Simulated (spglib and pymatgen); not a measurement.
**VIr3 in P6₃/mmc**

```cif
data_Ir6V2
_chemical_formula_sum 'V2 Ir6'
_space_group_name_H-M_alt 'P63/mmc'
_space_group_IT_number 194
_space_group_name_Hall '-P 6c 2c'
_cell_length_a 5.43435
_cell_length_b 5.43435
_cell_length_c 4.33422
_cell_angle_alpha 90.000
_cell_angle_beta 90.000
_cell_angle_gamma 120.000
loop_
_atom_site_label
_atom_site_type_symbol
_atom_site_symmetry_multiplicity
_atom_site_Wyckoff_symbol
_atom_site_fract_x
_atom_site_fract_y
_atom_site_fract_z
_atom_site_occupancy
V1 V 2 d 0.66667 0.33333 0.25000 1
Ir1 Ir 6 h 0.16742 0.33484 0.25000 1
```

Question: Describe the stacking of atomic layers parallel to (110) and the surface mesh of an ideal cut.

Answer: Surface mesh 4.334 Å × 9.413 Å, angle 90.0°, area 40.80 Å². The stacking repeats (up to a lateral shift) every 2.717 Å. Layers (atoms within 0.1 Å grouped), per mesh:

```json
[
 {"layer": "1", "height (Å)": "0.00", "atoms": "Ir2 V2", "gap to next (Å)": "1.36"},
 {"layer": "2", "height (Å)": "1.36", "atoms": "Ir4", "gap to next (Å)": "1.36"}
]
```

The structure is the DFT-relaxed one (GGA, GGA+U or r2SCAN) of Materials Project entry mp-865496. By spglib and pymatgen, symprec 0.01 Å.
